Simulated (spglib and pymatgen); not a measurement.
Space group P3m1 (No. 156); a = b = 5.971 Å, c = 14.782 Å, α = β = 90.00°, γ = 120.00°

```
atom  site  symmetry       x       y       z
----  ----  --------  ------  ------  ------
Ba      1a       3m.  0.0000  0.0000  0.5916
Ba      1b       3m.  0.3333  0.6667  0.4042
Ba      1b       3m.  0.3333  0.6667  0.0954
Ba      1a       3m.  0.0000  0.0000  0.9028
Ba      1c       3m.  0.6667  0.3333  0.2528
Ba      1c       3m.  0.6667  0.3333  0.7493
Y       1c       3m.  0.6667  0.3333  0.5003
Y       1c       3m.  0.6667  0.3333  0.9973
Ru      1b       3m.  0.3333  0.6667  0.6654
Ru      1b       3m.  0.3333  0.6667  0.8352
Ru      1a       3m.  0.0000  0.0000  0.1571
Pt      1a       3m.  0.0000  0.0000  0.3392
O       3d       .m.  0.3165  0.1583  0.0864
O       3d       .m.  0.0195  0.5098  0.9115
O       3d       .m.  0.0197  0.5099  0.5909
O       3d       .m.  0.3188  0.1594  0.4163
O       3d       .m.  0.1520  0.3041  0.2478
O       3d       .m.  0.1770  0.3541  0.7503
```

Do the factor-group analysis of the Γ-point phonons.

Point group 3m, 30 atoms in the primitive cell, 90 modes. Γ = 24A1 + 6A2 + 30E. Acoustic: A1 + E. IR active: 23A1 + 29E. Raman active: 23A1 + 29E. Silent: 6A2. (Labels as in phonopy's character tables, standard setting.)

Can this crystal be polar, piezoelectric or chiral, and how many independent tensor components has it?


```
Item                                                                                                   Value
------------------------  ----------------------------------------------------------------------------------
Point group                                                                                               3m
Centre of inversion                                                                                       no
Chiral (Sohncke) group                                                                                    no
Spontaneous polarisation                                                               allowed, components z
Dielectric tensor                                                      2 independent; non-zero ε11, ε22, ε33
Piezoelectric tensor                          4 independent; non-zero d15, d16, d21, d22, d24, d31, d32, d33
Elastic tensor            6 independent; non-zero C11, C12, C13, C14, C22, C23, C24, C33, C44, C55, C56, C66
```

(Cartesian frame: a along x, b in the xy plane; Voigt indices.)

Structure: Materials Project mp-1228458, relaxed with DFT. (spglib and pymatgen; tolerance 0.01 Å.)
